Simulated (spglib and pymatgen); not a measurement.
Space group I4/mmm (No. 139); a = 4.129 Å, b = 4.129 Å, c = 9.926 Å, α = 90.00°, β = 90.00°, γ = 90.00°

```json
[
 {"atom": "Dy", "site": "2a", "symmetry": "4/mmm", "x": "0.0000", "y": "0.0000", "z": "0.0000"},
 {"atom": "Si", "site": "4e", "symmetry": "4mm", "x": "0.0000", "y": "0.0000", "z": "0.3835"},
 {"atom": "Pd", "site": "4d", "symmetry": "-4m2", "x": "0.0000", "y": "0.5000", "z": "0.2500"}
]
```

List all atoms of the conventional cell.

10 atoms, in fractional coordinates:

```csv
atom,x,y,z
Dy,0.0000,0.0000,0.0000
Dy,0.5000,0.5000,0.5000
Si,0.0000,0.0000,0.3835
Si,0.0000,0.0000,0.6165
Si,0.5000,0.5000,0.1165
Si,0.5000,0.5000,0.8835
Pd,0.0000,0.5000,0.2500
Pd,0.0000,0.5000,0.7500
Pd,0.5000,0.0000,0.2500
Pd,0.5000,0.0000,0.7500
```

The structure is the DFT-relaxed one (GGA, GGA+U or r2SCAN) of Materials Project entry mp-3301. By spglib and pymatgen, symprec 0.01 Å.
